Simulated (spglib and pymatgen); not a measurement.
# ZrH6(OF3)2 structure problem

Space group C2/c (No. 15); a = 7.3746 Å, b = 12.7797 Å, c = 6.8194 Å, α = γ = 90.00°, β = 112.90°

```
atom  site  symmetry       x       y       z
----  ----  --------  ------  ------  ------
Zr      4e         2  0.0000  0.0472  0.7500
H       8f         1  0.1170  0.7331  0.1262
H       8f         1  0.0814  0.3224  0.0636
H       8f         1  0.1261  0.6034  0.0564
O       8f         1  0.0663  0.6779  0.0095
F       8f         1  0.3125  0.3163  0.2004
F       8f         1  0.0236  0.0900  0.0616
F       8f         1  0.2876  0.0037  0.3957
```

Primitive lattice vectors (Å):
```
 3.6873  -6.3898   0.0000
 3.6873   6.3898   0.0000
-2.6541   0.0000   6.2817
```

Q: Give the reciprocal lattice vectors (with 2π) and the volume of the Brillouin zone.

A: rows in 1/Å:
```
 0.8520  -0.4917   0.3600
 0.8520   0.4917   0.3600
 0.0000   0.0000   1.0002
```

Zone volume 0.8380 Å⁻³.

Q: Reduce the Γ-centred 6×6×6 Monkhorst–Pack mesh by symmetry and time reversal: how many points are left?

A: 68 of 216.

Structure: Materials Project mp-1192835, relaxed with DFT. Analysis: spglib and pymatgen, 0.01 Å.
